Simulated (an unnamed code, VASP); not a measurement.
# Cross-check of NaInSeO between VASP and the unnamed code, part 2 of 2

One calculation is typed for both programs; each brings its own data sets. How far apart do they land? The cell is invented: As first built, before any earlier steps moved the atoms or strained the cell (in the runner's words): O for half of the Se in the NaInSe2 structure of space group R-3m. It may not be a known or stable phase. The two relaxations start from unlike cells of this crystal (the structure described is the unnamed code's start), so only their ends are compared.

VASP 6.6.1 and the unnamed code.

So far: The structure; VASP: relaxation of cell and atoms, LDA.

### 3. The unnamed code: relaxation of cell and atoms, LDA

Level of this step: the unnamed code beside VASP: Kohn-Sham DFT, plane waves, LDA (unnamed code).

The unnamed code runs on its default PAW (the set named soft_2) files.

Its own start cell and the same functional (in two slightly different forms), mesh and smearing now go to the unnamed code, which takes its cutoff from its data sets.

input.yaml reads:

```yaml
crystal:
  lattice:
    - [1.8983890387, 1.0960354225, 6.604647537]
    - [-1.8983890387, 1.0960354225, 6.604647537]
    - [0.0, -2.192070845, 6.604647537]
  atoms:
    - { symbol: Na, position: [0.5, 0.5, 0.5] }
    - { symbol: In, position: [0.0, 0.0, 0.0] }
    - { symbol: Se, position: [0.74074183, 0.74074183, 0.74074183] }
    - { symbol: O, position: [0.25925817, 0.25925817, 0.25925817] }
kpoints:
  mp_grid: { grid: [6, 6, 6] }
scf:
  occupations: { method: gaussian, width: 0.03 }
hamiltonian:
  xc: lda
output:
  forces: true
  stress: true
relax:
  f_tol: 0.02
  max_steps: 60
  cell: {}
```

Launch:

```sh
> dft run input.yaml --threads 2 --pin off --max-ram 4096MiB --backend cpu --events-out ev --progress --plain --runs-dir out
```

Numbers of over 12 decimals in the logs are rounded to 6 here.

The log of the run:

```text
basis.fft_grid_basis auto: the FFT boxes are laid along the combinations [[1, 0, -1], [0, 1, -1], [0, 0, 1]] of the cell's own vectors, 3.797, 3.797 and 6.959 Å long. The dense box has 27×27×48 points. Along the cell's own vectors, as sized, it would have 48×48×48, 3.16 times as many. Of the 6 symmetry operations that the crystal satisfies within crystal.symmetry.tolerance (time reversal apart; of a slab, those that  [...]
Engine: dft, aarch64-unknown-linux-gnu
Pseudopotentials: kind: paw
Pseudopotential: Na, paw, valence charge 9, recommended cutoff 420 eV (normal), Na.paw
Pseudopotential: In, paw, valence charge 13, recommended cutoff 420 eV (normal), In.paw
Pseudopotential: Se, paw, valence charge 16, recommended cutoff 420 eV (normal), Se.paw
Pseudopotential: O, paw, valence charge 6, recommended cutoff 420 eV (normal), O.paw
Functional definition: SPW92
  exchange = slater_x
  correlation = pw_c
Crystal: 4 atoms, lattice volume = 82.454 Å³
Basis set: ecut = 420 eV, 1631 PW (Γ), FFT grids on a1−a3, a2−a3, a3
Bands: 27, of which v1, the nominal top of the filled ones, is band 22 counted from 1 (21 counted from 0)
Symmetry: 6 space group operations
Space group: R3m (ITA 160), of the structure as read, at distance tolerance 4.4e-5 Å
k-points: 32 of 216 (time reversal used)
Non-local potential: Na, projectors of the file, l = 0: 3, l = 1: 2, l = 2: 1
Non-local potential: In, projectors of the file, l = 0: 2, l = 1: 2, l = 2: 2, l = 3: 2
Non-local potential: Se, projectors of the file, l = 0: 2, l = 1: 2, l = 2: 3, l = 3: 1
Non-local potential: O, projectors of the file, l = 0: 2, l = 1: 2, l = 2: 1
PAW form: soft (Blöchl's): semilocal exchange-correlation on the pseudo side does not see the compensation charge
PAW frozen core: Na, regenerated for the run's functional, and the local potential with it (the file was generated under x = pbe(κ = 0.804, μ = 0.219515), c = pbe(β = 0.066725))
PAW frozen core: In, regenerated for the run's functional, and the local potential with it (the file was generated under x = pbe(κ = 0.804, μ = 0.219515), c = pbe(β = 0.066725))
PAW frozen core: Se, regenerated for the run's functional, and the local potential with it (the file was generated under x = pbe(κ = 0.804, μ = 0.219515), c = pbe(β = 0.066725))
PAW frozen core: O, regenerated for the run's functional, and the local potential with it (the file was generated under x = pbe(κ = 0.804, μ = 0.219515), c = pbe(β = 0.066725))
PAW one-centre angular grid: Na, 110 points (default); XC on 64 Gauss nodes
PAW one-centre angular grid: In, 590 points (default); XC on 64 Gauss nodes
PAW one-centre angular grid: Se, 590 points (default); XC on 64 Gauss nodes
PAW one-centre angular grid: O, 110 points (default); XC on 64 Gauss nodes
Initial density: superposition of atomic densities (neutral atoms: chi_scale 0, normalization atom), corrected by the library's trained network
Initial wavefunctions: pseudopotential atomic-orbital guess
Functional: x = slater, c = lda
SCF iter   1: F=—  HF=-12862.843539 eV  |F-HF|=—  |Δ(HF+E_count)|=         —  Δρ=1.61e-2  dr2=2.33e-1  ethr=1.77e-3  ⟨swp⟩=6.2  Hψ=3709  notcnv=0
preconditioner: auto → Resta (q_TF=auto, 2.457 Å⁻¹)  ε∞=3.1  [insulator: Δε(μ)=0.506 eV  Ē_g=16.097 eV  σ=0.030 eV  W_gap=1.00  n_scr=22 (ndim 8)  ℏωp=23.1 eV  f_vac=0.102  D(μ)=0.00/eV (n_scr^D=0)  ε∞_Penn≈3.1]
SCF iter   2: F=—  HF=-12862.830206 eV  |F-HF|=—  |Δ(HF+E_count)|=   1.33e-2  Δρ=1.48e-2  dr2=1.82e-1  ethr=5.29e-4  ⟨swp⟩=2.0  Hψ=1664  notcnv=0  defer=32
SCF iter   3: F=—  HF=-12862.801423 eV  |F-HF|=—  |Δ(HF+E_count)|=   2.88e-2  Δρ=2.83e-3  dr2=4.45e-3  ethr=4.13e-4  ⟨swp⟩=2.0  Hψ=1074  notcnv=0  defer=32
SCF iter   4: F=—  HF=-12862.800153 eV  |F-HF|=—  |Δ(HF+E_count)|=   1.27e-3  Δρ=5.79e-4  dr2=2.93e-4  ethr=1.01e-5  ⟨swp⟩=2.0  Hψ=1312  notcnv=0  defer=30
SCF iter   5: F=—  HF=-12862.800103 eV  |F-HF|=—  |Δ(HF+E_count)|=   4.93e-5  Δρ=1.45e-4  dr2=2.10e-5  ethr=6.65e-7  ⟨swp⟩=2.0  Hψ=1024  notcnv=0  defer=30
SCF iter   6: F=—  HF=-12862.800104 eV  |F-HF|=—  |Δ(HF+E_count)|=   6.00e-7  Δρ=4.52e-5  dr2=2.08e-6  ethr=4.76e-8  ⟨swp⟩=2.7  Hψ=1612  notcnv=0  defer=30
SCF iter   7: F=—  HF=-12862.800104 eV  |F-HF|=—  |Δ(HF+E_count)|=   3.70e-8  Δρ=1.33e-5  dr2=1.52e-7  ethr=4.72e-9  ⟨swp⟩=2.0  Hψ=1505  notcnv=0  defer=30
SCF iter   8: F=-12862.800104 eV  HF=-12862.800104 eV  |F-HF|=3.38e-9  |Δ(HF+E_count)|=   3.21e-8  Δρ=3.83e-6  dr2=1.06e-8  ethr=2.27e-10  ⟨swp⟩=4.0  Hψ=2999  notcnv=0
[...]
preconditioner: auto → LDOS  [insulator: Δε(μ)=0.367 eV  Ē_g=17.095 eV  σ=0.030 eV  W_gap=0.72  n_scr=22 (ndim 8)  ℏωp=25.4 eV  f_vac=0.030  D(μ)=1.66/eV (n_scr^D=10)  ε∞_Penn≈3.2  β→1.0]
SCF iter   2: F=—  HF=-12863.960788 eV  |F-HF|=—  |Δ(HF+E_count)|=   3.55e-5  Δρ=5.16e-4  dr2=1.62e-4  ethr=8.95e-8  ⟨swp⟩=2.0  Hψ=1530  notcnv=0  recentre
SCF iter   3: F=—  HF=-12863.960762 eV  |F-HF|=—  |Δ(HF+E_count)|=   2.66e-5  Δρ=3.42e-4  dr2=4.62e-5  ethr=8.95e-8  ⟨swp⟩=2.1  Hψ=1318  notcnv=0
SCF iter   4: F=—  HF=-12863.960753 eV  |F-HF|=—  |Δ(HF+E_count)|=   8.08e-6  Δρ=1.95e-5  dr2=6.35e-8  ethr=8.95e-8  ⟨swp⟩=2.0  Hψ=1257  notcnv=0
SCF iter   5: F=—  HF=-12863.960756 eV  |F-HF|=—  |Δ(HF+E_count)|=   2.35e-6  Δρ=2.69e-6  dr2=1.66e-9  ethr=1.44e-10  ⟨swp⟩=2.1  Hψ=1404  notcnv=0
SCF iter   6: F=—  HF=-12863.960756 eV  |F-HF|=—  |Δ(HF+E_count)|=  7.28e-11  Δρ=5.51e-7  dr2=1.05e-10  ethr=3.78e-12  ⟨swp⟩=2.0  Hψ=1526  notcnv=0
SCF iter   7: F=-12863.960756 eV  HF=-12863.960756 eV  |F-HF|=5.46e-12  |Δ(HF+E_count)|=  3.46e-11  Δρ=1.12e-7  dr2=5.27e-12  ethr=1.00e-12  ⟨swp⟩=4.0  Hψ=2940  notcnv=0
SCF 9 converged in 7 iterations: F = -12863.960756 eV  dr2 = 5.27e-12
relax step   9: F+E_penalty+E_count = -12863.96075582 eV  Δ(F+E_penalty+E_count) = +1.027e-2 eV  max|allowed force component| = 8.156e-3 eV/Å  Δτ_max = 0.0000 Å  P = -0.239 GPa  Ω = 68.190 Å³  stress off target by 2.46e-1 GPa  SCF on the basis re-selected at this cell (its energy is not comparable with the rows above)  (7 SCF iters)
[...]
relax step  10: F+E_penalty+E_count = -12863.96127824 eV  Δ(F+E_penalty+E_count) = -5.224e-4 eV  max|allowed force component| = 2.468e-2 eV/Å  Δτ_max = 0.0027 Å  P = +0.033 GPa  Ω = 67.943 Å³  energy of the carried Pulay correction = +4.162e-4 eV  (5 SCF iters, dr2 threshold 1.52e-7 eV, accepted)
[...]
relax step  11: F+E_penalty+E_count = -12863.96139153 eV  Δ(F+E_penalty+E_count) = -1.133e-4 eV  max|allowed force component| = 8.015e-4 eV/Å  Δτ_max = 0.0018 Å  P = +0.003 GPa  Ω = 67.939 Å³  energy of the carried Pulay correction = +4.419e-4 eV  (6 SCF iters, dr2 threshold 3.81e-8 eV, accepted)
[...]
relax step  12: F+E_penalty+E_count = -12863.96095470 eV  Δ(F+E_penalty+E_count) = +4.368e-4 eV  max|allowed force component| = 9.473e-4 eV/Å  Δτ_max = 0.0000 Å  P = -0.003 GPa  Ω = 67.939 Å³  stress off target by 9.80e-3 GPa  SCF on the basis re-selected at this cell (its energy is not comparable with the rows above)  (5 SCF iters)
basis re-selected at this cell: Δ(F+E_penalty+E_count) = +4.368e-4 eV, ΔP = -0.006 GPa vs the last step (what re-selecting the basis moved, of the pressure what is left beyond the Pulay correction that the steps carried, after the strain that the cell walked since its last selection, with what the two solves' SCF thresholds leave and, on support functions, any second-order correction that the steps lacked; it is no m [...]
SCF converged after 5 iterations
Free energy (F): -12863.960955 eV
Harris-Foulkes:  -12863.960955 eV  (|F-HF|=1.46e-11)
Internal energy: -12863.960207 eV  (E = F + TS)
E sigma→0 (E₀):  -12863.960581 eV
Entropy (-TS):   -0.000747 eV (-0.187 meV/atom)
Fermi energy:    9.045899 eV
--- Per-component energies (eV) ---
  E_band       = -569.073648
  E_kinetic    = 661.062152
  E_local      = -4900.231071  (includes V_loc(G=0)·N_el)
  E_nonlocal   = -51.038194
  E_hartree    = 2117.547221
  E_xc         = -428.738322
  E_vxc        = -343.972592  (∫ρ·V_xc dr)
  E_paw        = -6236.261969  (= ΣΔE_a)
  E_vpaw       = -169.990279  (= ΣTr[D̂ρ^β])
  E_aug_tail   = 0.001846  (compensation charges beyond the density's cutoff)
  E_ewald      = -4029.041581
  E_core_change = 2.739710  (= ΣΔE_core)
  E_smearing   = -0.000747  (= −TS)
  E_closure    = 0.000000  (closes the sum)
  Σ components = -12863.960955   (vs F -12863.960955, Δ=0.00e0)
--- Forces (eV/Å), atoms counted from 1 ---
  atom   1  Na    -0.00000000     0.00000000     0.00042349
  atom   2  In     0.00000000    -0.00000000     0.00004858
  atom   3  Se     0.00000000    -0.00000000     0.00047651
  atom   4  O      0.00000000     0.00000000    -0.00094686
  max |Σ_I F_I| component: 1.73e-6 eV/Å
--- Stress (GPa, compression-positive) ---
       -0.000201       0.000000       0.000000
        0.000000      -0.000201      -0.000000
        0.000000      -0.000000      -0.009801
  P = ⅓ Tr σ = -0.0034 GPa (-0.034 kbar)
--- Relaxed structure (10 steps of the walk, 10 accepted, 2 SCFs on fresh bases) ---
  F+E_penalty+E_count = -12863.96095470 eV   max|allowed force component| = 9.473e-4 eV/Å   (the final SCF, on the basis selected at the relaxed cell)
  cell:  # Å, volume = 67.9386 Å³
    - [1.782264, 1.028991, 6.174214]
    - [-1.782264, 1.028991, 6.174214]
    - [-2.5918243344961275e-17, -2.057981, 6.174214]
  atoms:
    - { symbol: Na, position: [0.516689, 0.516689, 0.516689] }
    - { symbol: In, position: [-0.015433, -0.015433, -0.015433] }
    - { symbol: Se, position: [0.739591, 0.739591, 0.739591] }
    - { symbol: O, position: [0.259153, 0.259153, 0.259153] }
```

Elapsed: 32 s, on 2 threads of Arm Neoverse V2, shared host; peak memory 0.37 GiB.

The column dr2 measures how far the density is from self-consistency, as an energy; F and HF (Harris–Foulkes) agree once it is small.

### 4. Comparison

Known differences besides the potentials themselves: the two LDA forms differ slightly; the data sets hold 44 valence electrons in the unnamed code (on its default PAW (the set named soft_2) files) and 32 in VASP; the cutoff is 420 eV in the unnamed code and 600 eV in VASP; VASP's log shows a relativistic correction to its local exchange, the unnamed code's none; the unnamed code adds a Pulay correction to the stress that steers its cell, VASP none. Total energies have different zeros and are not compared.

Both answers:

| quantity | unnamed code | VASP | difference |
| --- | --- | --- | --- |
| volume (Å³) | 67.94 | 68.08 | -0.20 % |
| edge a after relaxation, in the typed setting (Å) | 6.508 | 6.510 | -0.02 % |

### 5. What came out

- difference in volume (relaxation of cell and atoms, LDA): -0.20 %

The difference in volume is -0.20 % (relaxation of cell and atoms, LDA), within the 1.2 % picked in this series as the mark of a large difference, as far as the stopping tolerances let one tell. The data sets hold unlike numbers of valence electrons (44 in the unnamed code and 32 in VASP), so part of the differences may come from the potentials. How closely two codes agree says nothing of how well the functional describes the real material.

[Lines on the potential files, build, host, timing and source positions are cut from VASP's logs without a mark.]

[Logs are printed without paths, hosts, clocks, repeated set-up lines and the standing remarks that a program may print on its own settings, such as how far it seeks lower states.]

[Hosts, paths, dates, database ids (printed as entryN), source tags and the programs' standing remarks are cut or masked in the printed files.]

[VASP runs that did not converge can be left out without a line of their own.]
